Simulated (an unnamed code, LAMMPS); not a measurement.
**A faulty run on amorphous Hg32S25Se7 (64 atoms)**

Program: the unnamed code. The cell: 32 Hg, 25 S and 7 Se.

input.yaml reads:

```yaml
crystal:
  lattice:
    - [12.0967, 0.0, 0.0]
    - [0.0, 12.0967, 0.0]
    - [0.0, 0.0, 12.0967]
  atoms:
    - { symbol: Hg, position: [0.79257, 0.98205, 0.49535] }
    - { symbol: Hg, position: [0.7767, 0.14351, 0.24672] }
    - { symbol: Hg, position: [0.57102, 0.42399, 0.38244] }
    - { symbol: Hg, position: [0.15611, 0.4446, 0.50855] }
    - { symbol: Hg, position: [0.15594, 0.29503, 0.84272] }
    - { symbol: Hg, position: [0.35485, 0.28542, 0.61634] }
    - { symbol: Hg, position: [0.72152, 0.16062, 0.94646] }
    - { symbol: Hg, position: [0.87401, 0.91701, 0.7381] }
    - { symbol: Hg, position: [0.4063, 0.13247, 0.04912] }
    - { symbol: Hg, position: [0.34781, 0.60618, 0.20536] }
    - { symbol: Hg, position: [0.9033, 0.393, 0.04769] }
    - { symbol: Hg, position: [0.70023, 0.6429, 0.93785] }
    - { symbol: Hg, position: [0.5412, 0.37235, 0.07493] }
    - { symbol: Hg, position: [0.53918, 0.85158, 0.80915] }
    - { symbol: Hg, position: [0.32429, 0.93037, 0.32469] }
    - { symbol: Hg, position: [0.27576, 0.87362, 0.95393] }
    - { symbol: Hg, position: [0.20379, 0.27098, 0.24147] }
    - { symbol: Hg, position: [0.0384, 0.64024, 0.04647] }
    [... 40 atom lines left out ...]
    - { symbol: Se, position: [0.93759, 0.55713, 0.54015] }
    - { symbol: Se, position: [0.25362, 0.61332, 0.39583] }
    - { symbol: Se, position: [0.56532, 0.99826, 0.97882] }
    - { symbol: Se, position: [0.05168, 0.80995, 0.77378] }
    - { symbol: Se, position: [0.33707, 0.73973, 0.77494] }
    - { symbol: Se, position: [0.38445, 0.82419, 0.14588] }
kpoints:
  mp_grid: { grid: [1, 1, 1] }
hamiltonian:
  xc: pbe
  pseudopotentials: { kind: paw, core: large }
scf:
  occupations: { method: gaussian, width: 0.05 }
  max_iter: 80
output:
  forces: true
basis:
  ecutwfc: "520 ev"
```

Launch:

```sh
> dft run input.yaml --threads 4 --pin off --max-ram 8192MiB --backend cpu --events-out ev --progress --plain --runs-dir out
```

What it wrote:

```text
Error: YAML parse error: error: line 82 column 12: unknown unit factor `ev` — a unit is read by its exact case: `eV` is a unit here, `ev` is not
  --> <input>:82:12
   |
80 |   forces: true
81 | basis:
82 |   ecutwfc: "520 ev"
   |            ^ unknown unit factor `ev` — a unit is read by its exact case: `eV` is a unit here, `ev` is not
```

The job ended after 0.03 s (4 threads of AMD EPYC 7R13 (Zen 3), shared host; peak memory 0.031 GiB).

What is at fault here, and what would mend it?

A cutoff in the wrong unit: basis.ecutwfc = "520 ev".

The fix is to take out basis.ecutwfc.

The program refused it before any cycle.

[Logs are printed without paths, hosts, clocks, repeated set-up lines and the standing remarks that a program may print on its own settings, such as how far it seeks lower states.]

[Hosts, paths, dates, database ids (printed as entryN), source tags and the programs' standing remarks are cut or masked in the printed files.]
